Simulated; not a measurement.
# Stack of 2H-MoS2 under 2H-WSe2, upper layer turned by 180° in a perpendicular field

Wanted: the out-of-plane response of the stack of 2H-MoS2 under 2H-WSe2, upper layer turned by 180°. A positive field points along +c.

Main program and level: unnamed code; plane-wave DFT, PBE-D3(BJ), built-in PAW.

## 1. Starting point

The cell holds 6 atoms: 2 S, 1 Mo, 2 Se and 1 W. Its edges and angles: a = 3.250 Å, b = 3.250 Å, c = 51.153 Å, α = 90.0°, β = 90.0°, γ = 120.0°. Regions: layer 1: 2H-MoS2, 3 atoms (2 S and 1 Mo); layer 2: 2H-WSe2, 3 atoms (2 Se and 1 W). Vacuum lies along c.

## 2. Relaxing the slab

The starting cell is a guess, so the in-plane lattice and the atoms are relaxed first, with the slab cut off from its images along the normal.

File input.yaml:

```yaml
crystal:
  lattice:
    - [3.25, 0.0, 0.0]
    - [-1.625, 2.8145825623, 0.0]
    - [0.0, 0.0, 51.1529456745]
  atoms:
    - { symbol: S, position: [0.3333333333, 0.6666666667, 0.4017363952] }
    - { symbol: Mo, position: [0.0, 0.0, 0.4336270097] }
    - { symbol: S, position: [0.3333333333, 0.6666666667, 0.4655176242] }
    - { symbol: Se, position: [0.0, 0.0, 0.5251427339] }
    - { symbol: W, position: [0.3333333333, 0.6666666667, 0.5617031693] }
    - { symbol: Se, position: [0.0, 0.0, 0.5982636048] }
  periodic: [true, true, false]
kpoints:
  mp_grid: { grid: [12, 12, 1] }
hamiltonian:
  xc: pbe
  dispersion: d3bj
scf:
  occupations: { method: fermi_dirac, width: 0.05 }
  convergence: { dr2_threshold: 1.0e-09 }
relax:
  f_tol: 0.004
  max_steps: 90
  cell: {}
output:
  write_potential: true
  write_density: true
  volumetric_format: npy
```

Launch:

```bash
$ dft run input.yaml --threads 4 --pin off --max-ram 8192MiB --backend cpu --events-out ev --progress --plain --runs-dir out
```

Numbers of over 12 decimals in the logs are rounded to 6 here.

Log:

```text
Warning: relax.cell: scf.convergence.dr2_threshold = 1e-9 eV is looser than the 1.49208957413e-10 eV advised for a relaxation that steers and ends on the stress (1e-10 eV for each atom of the cell: 6, times the square of relax.cell.stress_2d_tol = 0.05 N/m over 20.1 Å (the atoms' height at the walk's start and 5 Å past either face), 2.493e-2 GPa, over a crystal's default 0.05). What an SCF threshold leaves in a stress goes as its square root, and in the free energy as the threshold itself, and one threshold admits the most on a small cell: [figures from the program's tests cut] Set scf.convergence.dr2_threshold to 1.49208957413e-10 eV or tighter. [rest of the remark cut]
Engine: dft, x86_64-unknown-linux-gnu
Pseudopotentials: kind: paw
Pseudopotential: S, paw, valence charge 6, recommended cutoff 420 eV (normal), S.paw
Pseudopotential: Mo, paw, valence charge 14, recommended cutoff 420 eV (normal), Mo.paw
Pseudopotential: Se, paw, valence charge 16, recommended cutoff 420 eV (normal), Se.paw
Pseudopotential: W, paw, valence charge 14, recommended cutoff 420 eV (normal), W.paw
Functional definition: PBE
  parameter kappa = 0.804
  parameter beta = 0.066725
  exchange = pbe_x(kappa = kappa, mu = beta*pi^2/3)
  correlation = pbe_c(beta = beta)
Crystal: 6 atoms, lattice volume = 467.916 Å³
Basis set: ecut = 420 eV, 9315 PW (Γ), exchange–correlation on 48×48×720 points (8 copies of the dense FFT grid, shifted against one another)
Bands: 44, of which v1, the nominal top of the filled ones, is band 36 counted from 1 (35 counted from 0)
Symmetry: 6 space group operations
Space group: P3m1 (ITA 156), of the structure as read, at distance tolerance 7.8e-5 Å
k-points: 19 of 144 (time reversal used)
Non-local potential: S, projectors of the file, l = 0: 2, l = 1: 2, l = 2: 2
Non-local potential: Mo, projectors of the file, l = 0: 3, l = 1: 2, l = 2: 2, l = 3: 1
Non-local potential: Se, projectors of the file, l = 0: 2, l = 1: 2, l = 2: 3, l = 3: 1
Non-local potential: W, projectors of the file, l = 0: 3, l = 1: 2, l = 2: 2, l = 3: 1
PAW form: soft (Blöchl's): semilocal exchange-correlation on the pseudo side does not see the compensation charge
PAW one-centre angular grid: S, 110 points (default); XC on 64 Gauss nodes
PAW one-centre angular grid: Mo, 590 points (default); XC on 64 Gauss nodes
PAW one-centre angular grid: Se, 590 points (default); XC on 64 Gauss nodes
PAW one-centre angular grid: W, 590 points (default); XC on 64 Gauss nodes
Initial density: superposition of atomic densities (neutral atoms: chi_scale 0, normalization atom), corrected by the library's trained network
Initial wavefunctions: pseudopotential atomic-orbital guess
Functional: x = pbe(κ = 0.804, μ = 0.219515), c = pbe(β = 0.066725)
SCF iter   1: F=—  HF=-28089.036172 eV  |F-HF|=—  |Δ(HF+E_count)|=         —  Δρ=2.90e-3  dr2=2.28e-1  ethr=1.77e-3  ⟨swp⟩=15.3  Hψ=5107  notcnv=0
preconditioner: auto → Resta (q_TF=auto, 1.997 Å⁻¹)  ε∞=2.8  [insulator: Δε(μ)=1.007 eV  Ē_g=7.648 eV  σ=0.050 eV  W_gap=1.00  n_scr=32 (ndim 8)  ℏωp=10.3 eV  f_vac=0.731  D(μ)=0.00/eV (n_scr^D=0)  ε∞_Penn≈2.8  vacuum switching on, ρ_ref=4.2e-3 e/Å³]
SCF iter   2: F=—  HF=-28089.063242 eV  |F-HF|=—  |Δ(HF+E_count)|=   2.71e-2  Δρ=3.39e-3  dr2=5.95e-1  ethr=3.16e-4  ⟨swp⟩=4.2  Hψ=1740  notcnv=0  defer=28  recentre
SCF iter   3: F=—  HF=-28089.026017 eV  |F-HF|=—  |Δ(HF+E_count)|=   3.72e-2  Δρ=1.81e-3  dr2=4.90e-2  ethr=3.16e-4  ⟨swp⟩=3.7  Hψ=1295  notcnv=0  defer=28
SCF iter   4: F=—  HF=-28089.026027 eV  |F-HF|=—  |Δ(HF+E_count)|=   1.01e-5  Δρ=6.96e-4  dr2=4.70e-3  ethr=6.80e-5  ⟨swp⟩=2.4  Hψ=1381  notcnv=0  defer=27
SCF iter   5: F=—  HF=-28089.026420 eV  |F-HF|=—  |Δ(HF+E_count)|=   3.92e-4  Δρ=3.44e-4  dr2=6.26e-4  ethr=6.52e-6  ⟨swp⟩=3.0  Hψ=1348  notcnv=0  defer=27
SCF iter   6: F=—  HF=-28089.026490 eV  |F-HF|=—  |Δ(HF+E_count)|=   7.02e-5  Δρ=1.59e-4  dr2=3.40e-4  ethr=8.69e-7  ⟨swp⟩=3.3  Hψ=1714  notcnv=0  defer=27
SCF iter   7: F=—  HF=-28089.026519 eV  |F-HF|=—  |Δ(HF+E_count)|=   2.89e-5  Δρ=7.95e-5  dr2=1.00e-4  ethr=4.73e-7  ⟨swp⟩=2.6  Hψ=1200  notcnv=0  defer=27
SCF iter   8: F=—  HF=-28089.026508 eV  |F-HF|=—  |Δ(HF+E_count)|=   1.08e-5  Δρ=3.19e-5  dr2=4.34e-6  ethr=1.39e-7  ⟨swp⟩=2.6  Hψ=1183  notcnv=0  defer=27
SCF iter   9: F=—  HF=-28089.026291 eV  |F-HF|=—  |Δ(HF+E_count)|=   2.18e-4  Δρ=7.50e-6  dr2=5.34e-7  ethr=6.03e-9  ⟨swp⟩=3.2  Hψ=1757  notcnv=0  defer=27
SCF iter  10: F=—  HF=-28089.026291 eV  |F-HF|=—  |Δ(HF+E_count)|=   2.39e-7  Δρ=4.48e-6  dr2=2.85e-7  ethr=7.42e-10  ⟨swp⟩=3.3  Hψ=1710  notcnv=0  defer=27
SCF iter  11: F=—  HF=-28089.026291 eV  |F-HF|=—  |Δ(HF+E_count)|=   8.09e-8  Δρ=3.98e-6  dr2=3.08e-7  ethr=3.95e-10  ⟨swp⟩=3.1  Hψ=1336  notcnv=0  defer=27
SCF iter  12: F=—  HF=-28089.026291 eV  |F-HF|=—  |Δ(HF+E_count)|=  7.28e-11  Δρ=1.45e-6  dr2=3.43e-8  ethr=3.95e-10  ⟨swp⟩=2.4  Hψ=1053  notcnv=0  defer=27
SCF iter  13: F=—  HF=-28089.026291 eV  |F-HF|=—  |Δ(HF+E_count)|=   1.16e-8  Δρ=3.02e-7  dr2=1.73e-9  ethr=4.76e-11  ⟨swp⟩=2.8  Hψ=1264  notcnv=0  defer=27
SCF iter  14: F=—  HF=-28089.026291 eV  |F-HF|=—  |Δ(HF+E_count)|=   3.78e-9  Δρ=2.15e-7  dr2=1.14e-9  ethr=1.39e-12  ⟨swp⟩=12.6  Hψ=6494  notcnv=0
SCF iter  15: F=-28089.026291 eV  HF=-28089.026291 eV  |F-HF|=6.62e-10  |Δ(HF+E_count)|=  5.09e-10  Δρ=8.28e-8  dr2=1.50e-10  ethr=1.39e-12  ⟨swp⟩=10.0  Hψ=4863  notcnv=0
SCF 1 converged in 15 iterations: F = -28089.026291 eV  dr2 = 1.50e-10
  greatest PAW one-centre occupation: 1.000 electrons in one spin orbital (limit 2), on the Se atom at site 3 (counted from 0), in its partial waves of l = 2
relax step   1: F+E_penalty+E_count = -28089.02629114 eV  Δ(F+E_penalty+E_count) = +0.000e0 eV  max|allowed force component| = 2.392e0 eV/Å  Δτ_max = 0.0000 Å  P = -10.809 N/m  Ω = 467.916 Å³  fix = [c, alpha, beta]  reactions: c +0.000 N/m  (15 SCF iters, accepted)
Crystal: 6 atoms, lattice volume = 462.259 Å³
Basis set: ecut = 420 eV, 9195 PW (Γ), exchange–correlation on 48×48×720 points (8 copies of the dense FFT grid, shifted against one another)
Initial density: handed on by an earlier stage of this run
Initial wavefunctions: those handed on with the density
iter 1 solved again at ethr=4.90e-4 eV; its pass at ethr=3.10e-3 eV (dr2=3.53e-1 eV) is discarded
SCF iter   1: F=—  HF=-28089.671784 eV  |F-HF|=—  |Δ(HF+E_count)|=         —  Δρ=6.29e-3  dr2=3.59e-1  ethr=4.90e-4  ⟨swp⟩=2.1  Hψ=5353  notcnv=0
[...]
SCF iter  12: F=—  HF=-28089.653005 eV  |F-HF|=—  |Δ(HF+E_count)|=   2.98e-8  Δρ=1.82e-6  dr2=2.80e-8  ethr=6.59e-10  ⟨swp⟩=3.6  Hψ=1689  notcnv=0  defer=21
SCF iter  13: F=—  HF=-28089.653005 eV  |F-HF|=—  |Δ(HF+E_count)|=   2.88e-8  Δρ=1.32e-6  dr2=9.92e-8  ethr=3.89e-11  ⟨swp⟩=3.8  Hψ=1826  notcnv=0  defer=21
SCF iter  14: F=—  HF=-28089.653005 eV  |F-HF|=—  |Δ(HF+E_count)|=   3.34e-9  Δρ=3.72e-7  dr2=3.16e-9  ethr=3.89e-11  ⟨swp⟩=2.7  Hψ=1146  notcnv=0  defer=21
SCF iter  15: F=—  HF=-28089.653005 eV  |F-HF|=—  |Δ(HF+E_count)|=   1.43e-9  Δρ=3.57e-7  dr2=4.80e-9  ethr=1.39e-12  ⟨swp⟩=13.6  Hψ=6497  notcnv=0
SCF iter  16: F=-28089.653005 eV  HF=-28089.653005 eV  |F-HF|=6.98e-10  |Δ(HF+E_count)|=  1.38e-10  Δρ=1.62e-7  dr2=8.06e-10  ethr=1.39e-12  ⟨swp⟩=9.0  Hψ=5270  notcnv=0
SCF 3 converged in 16 iterations: F = -28089.653005 eV  dr2 = 8.06e-10
relax step   3: F+E_penalty+E_count = -28089.65300541 eV  Δ(F+E_penalty+E_count) = -3.999e-2 eV  max|allowed force component| = 1.117e-1 eV/Å  Δτ_max = 0.1924 Å  P = +0.242 N/m  Ω = 456.657 Å³  energy of the carried Pulay correction = +3.650e-4 eV  fix = [c, alpha, beta]  reactions: c +0.000 N/m  (16 SCF iters, accepted)
[...]
relax step   4: F+E_penalty+E_count = -28089.65425219 eV  Δ(F+E_penalty+E_count) = -1.247e-3 eV  max|allowed force component| = 2.731e-2 eV/Å  Δτ_max = 0.0323 Å  P = +0.014 N/m  Ω = 458.512 Å³  energy of the carried Pulay correction = +3.043e-4 eV  fix = [c, alpha, beta]  reactions: c +0.000 N/m  (11 SCF iters, accepted)
[...]
relax step   5: F+E_penalty+E_count = -28089.65435963 eV  Δ(F+E_penalty+E_count) = -1.074e-4 eV  max|allowed force component| = 1.333e-2 eV/Å  Δτ_max = 0.0220 Å  P = -0.064 N/m  Ω = 458.604 Å³  energy of the carried Pulay correction = +3.013e-4 eV  fix = [c, alpha, beta]  reactions: c -0.000 N/m  (12 SCF iters, accepted)
[...]
relax step   6: F+E_penalty+E_count = -28089.65447224 eV  Δ(F+E_penalty+E_count) = -1.126e-4 eV  max|allowed force component| = 2.426e-3 eV/Å  Δτ_max = 0.0081 Å  P = -0.005 N/m  Ω = 458.367 Å³  energy of the carried Pulay correction = +3.090e-4 eV  fix = [c, alpha, beta]  reactions: c -0.000 N/m  (9 SCF iters, accepted)
Initial wavefunctions: pseudopotential atomic-orbital guess (no wavefunctions were taken with the density)
iter 1 solved again at ethr=6.90e-8 eV; its pass at ethr=3.10e-3 eV (dr2=4.97e-5 eV) is discarded
SCF iter   1: F=—  HF=-28089.654283 eV  |F-HF|=—  |Δ(HF+E_count)|=         —  Δρ=1.55e-5  dr2=1.61e-7  ethr=6.90e-8  ⟨swp⟩=6.6  Hψ=9717  notcnv=0
preconditioner: auto → Resta (q_TF=auto, 2.004 Å⁻¹)  ε∞=2.6  [insulator: Δε(μ)=0.684 eV  Ē_g=8.245 eV  σ=0.050 eV  W_gap=1.00  n_scr=32 (ndim 8)  ℏωp=10.4 eV  f_vac=0.743  D(μ)=0.00/eV (n_scr^D=0)  ε∞_Penn≈2.6  vacuum switching on, ρ_ref=4.9e-3 e/Å³]
SCF iter   2: F=—  HF=-28089.654122 eV  |F-HF|=—  |Δ(HF+E_count)|=   1.61e-4  Δρ=7.84e-6  dr2=3.98e-8  ethr=2.23e-10  ⟨swp⟩=4.3  Hψ=2317  notcnv=0
SCF iter   3: F=—  HF=-28089.654122 eV  |F-HF|=—  |Δ(HF+E_count)|=   3.06e-8  Δρ=1.29e-6  dr2=8.46e-9  ethr=5.52e-11  ⟨swp⟩=2.9  Hψ=1663  notcnv=0
SCF iter   4: F=—  HF=-28089.654122 eV  |F-HF|=—  |Δ(HF+E_count)|=   1.81e-9  Δρ=6.62e-7  dr2=1.42e-8  ethr=1.17e-11  ⟨swp⟩=3.5  Hψ=1599  notcnv=0
SCF iter   5: F=—  HF=-28089.654122 eV  |F-HF|=—  |Δ(HF+E_count)|=  8.08e-10  Δρ=3.18e-7  dr2=2.36e-9  ethr=1.17e-11  ⟨swp⟩=2.3  Hψ=999  notcnv=0
SCF iter   6: F=-28089.654122 eV  HF=-28089.654122 eV  |F-HF|=3.13e-10  |Δ(HF+E_count)|=  1.49e-10  Δρ=1.24e-7  dr2=3.69e-10  ethr=1.39e-12  ⟨swp⟩=16.4  Hψ=6801  notcnv=0
SCF 7 converged in 6 iterations: F = -28089.654122 eV  dr2 = 3.69e-10
relax step   7: F+E_penalty+E_count = -28089.65412172 eV  Δ(F+E_penalty+E_count) = +3.505e-4 eV  max|allowed force component| = 2.431e-3 eV/Å  Δτ_max = 0.0000 Å  P = -0.001 N/m  Ω = 458.367 Å³  fix = [c, alpha, beta]  reactions: c -0.000 N/m  stress off target by 1.47e-3 N/m on what of the cell is left free  SCF on the basis re-selected at this cell (its energy is not comparable with the rows above)  (6 SCF iters)
basis re-selected at this cell: Δ(F+E_penalty+E_count) = +3.505e-4 eV, ΔP = +0.004 N/m vs the last step (what re-selecting the basis moved, of the pressure what is left beyond the Pulay correction that the steps carried, after the strain that the cell walked since its last selection, with what the two solves' SCF thresholds leave and, on support functions, any second-order correction that the steps lacked; it is no m [...]
WARN: The output density's exchange-correlation potential varies sharply where the density is thin. Do not read a vacuum level from v_tot or v_xc, or from such a field of the output density. On a cell that repeats whose density bears no net charge and no dipole along the vacuum's axis use v_es (v_loc + v_h of the components); under efield.dipole_correction with no amplitude use v_es + v_field, which holds any externa [...]
SCF converged after 6 iterations
Free energy (F): -28089.654122 eV
Harris-Foulkes:  -28089.654122 eV  (|F-HF|=3.13e-10)
Internal energy: -28089.654095 eV  (E = F + TS)
E sigma→0 (E₀):  -28089.654108 eV
Entropy (-TS):   -0.000027 eV (-0.004 meV/atom)
Fermi energy:    -4.731789 eV
--- Per-component energies (eV) ---
  E_band       = -2232.407656
  E_kinetic    = 1346.053640
  E_local      = -479350.349406  (includes V_loc(G=0)·N_el)
  E_nonlocal   = -990.856244
  E_hartree    = 238722.942746
  E_xc         = -855.263331
  E_vxc        = -842.068082  (∫ρ·V_xc dr)
  E_paw        = -16786.971413  (= ΣΔE_a)
  E_vpaw       = 158.924860  (= ΣTr[D̂ρ^β])
  E_aug_tail   = -0.001217  (compensation charges beyond the density's cutoff)
  E_ewald      = 229827.131053
  E_disp       = -2.339922  (pairwise vdW)
  E_smearing   = -0.000027  (= −TS)
  E_closure    = -0.000000  (closes the sum)
  Σ components = -28089.654122   (vs F -28089.654122, Δ=0.00e0)
--- Forces (eV/Å), atoms counted from 1 ---
  atom   1  S      0.00000000     0.00000000     0.00193113
  atom   2  Mo     0.00000000     0.00000000    -0.00212025
  atom   3  S     -0.00000000     0.00000000     0.00105240
  atom   4  Se     0.00000000    -0.00000000    -0.00154601
  atom   5  W      0.00000000     0.00000000     0.00243208
  atom   6  Se     0.00000000    -0.00000000    -0.00174471
  max |Σ_I F_I| component: 4.63e-6 eV/Å
--- 2D stress c σ (N/m, compression-positive) ---
       -0.001473       0.000000       0.000000
       -0.000000      -0.001473       0.000000
        0.000000       0.000000      -0.000000
  P = ½ c Tr σ = -0.0015 N/m
--- Band table (eV; the first three rows and the last of 19) ---
  k-point 0: bands = [... 32 lower, -6.0317, -6.0317, -5.9367, -5.1767, -3.2360, -3.2360, -2.9530, -2.9530, ... 4 higher]
  k-point 1: bands = [... 32 lower, -6.2261, -6.1011, -5.9340, -5.3121, -3.3445, -3.1527, -3.0835, -3.0434, ... 4 higher]
  k-point 2: bands = [... 32 lower, -6.6766, -6.3678, -6.0972, -5.7250, -3.5270, -3.3776, -3.3367, -2.8539, ... 4 higher]
  k-point 18: bands = [... 32 lower, -7.8919, -7.5853, -5.9642, -5.0774, -4.3930, -3.0949, -2.9886, -2.4681, ... 4 higher]
  the weakly bound empty levels are not read free of the cell's end (no_gap_told)
--- Relaxed structure (6 steps of the walk, 6 accepted, 1 SCFs on fresh bases) ---
  F+E_penalty+E_count = -28089.65412172 eV   max|allowed force component| = 2.431e-3 eV/Å   (the final SCF, on the basis selected at the relaxed cell)
  cell:  # Å, volume = 458.3669 Å³
    - [3.216666, 0, 0]
    - [-1.608333, 2.785715, 0]
    - [0, 0, 51.1529456745]
  atoms:
    - { symbol: S, position: [0.333333, 0.666667, 0.406615] }
    - { symbol: Mo, position: [0, -2.7755575615628914e-17, 0.436842] }
    - { symbol: S, position: [0.333333, 0.666667, 0.467049] }
    - { symbol: Se, position: [0, -2.7755575615628914e-17, 0.525068] }
    - { symbol: W, position: [0.333333, 0.666667, 0.558489] }
    - { symbol: Se, position: [0, -2.775557561562892e-17, 0.591927] }
```

The job ended after 3.6 min (4 threads of Intel Xeon at 2.50GHz (Skylake/Cascade Lake), shared host; peak memory 1.1 GiB).

The steps of the relaxation:

| step | energy less that of the first step (eV) | largest force component (eV/Å) | volume (Å³) |
| --- | --- | --- | --- |
| 1 | 0.0000 | 2.3915 | 467.92 |
| 2 | -0.5867 | 0.5517 | 462.26 |
| 3 | -0.6267 | 0.1117 | 456.66 |
| 4 | -0.6280 | 0.0273 | 458.51 |
| 5 | -0.6281 | 0.0133 | 458.60 |
| 6 | -0.6282 | 0.0024 | 458.37 |
| 7* | -0.6278 | 0.0024 | 458.37 |

Relaxation steps marked * repeat the geometry before them on a plane-wave basis chosen anew for their cell, so energy and pressure can jump there.

Forces are held to the 6 operations that the run works with; a distortion that breaks them can't arise in this run.

| cell as run | before | after | change |
| --- | --- | --- | --- |
| a (Å) | 3.250 | 3.217 | -1.0 % |
| b (Å) | 3.250 | 3.217 | -1.0 % |

The atoms that moved most (Å, along periodic axes as changes of fractional coordinates times the final cell, across vacuum about the mean position):

| atom | dx | dy | dz | length |
| --- | --- | --- | --- | --- |
| Se6 | 0.000 | 0.000 | -0.324 | 0.324 |
| S1 | 0.000 | 0.000 | 0.250 | 0.250 |
| Mo2 | 0.000 | 0.000 | 0.164 | 0.164 |
| W5 | 0.000 | 0.000 | -0.164 | 0.164 |
| S3 | 0.000 | 0.000 | 0.078 | 0.078 |

The relaxed structure:

```xyz
6
Lattice="3.2167 0.0000 0.0000 -1.6083 2.7857 0.0000 0.0000 0.0000 51.1529" Properties=species:S:1:pos:R:3
S     0.0000    1.8571   20.7995
Mo    0.0000    0.0000   22.3458
S     0.0000    1.8571   23.8909
Se    0.0000    0.0000   26.8588
W     0.0000    1.8571   28.5684
Se    0.0000    0.0000   30.2788
```

The lattice constant a goes from 3.250 to 3.217 Å.

(Continued in part 2 of 3.)

[Logs are printed without paths, hosts, clocks, repeated set-up lines and the standing remarks that a program may print on its own settings, such as how far it seeks lower states.]

[Hosts, paths, dates, database ids (printed as entryN), source tags and the programs' standing remarks are cut or masked in the printed files.]

[Maps of the electrostatic potential energy from the program leave out the sawtooth potential of an applied field or a dipole correction, so their vacuum need not be flat; planar profiles and work functions include it.]
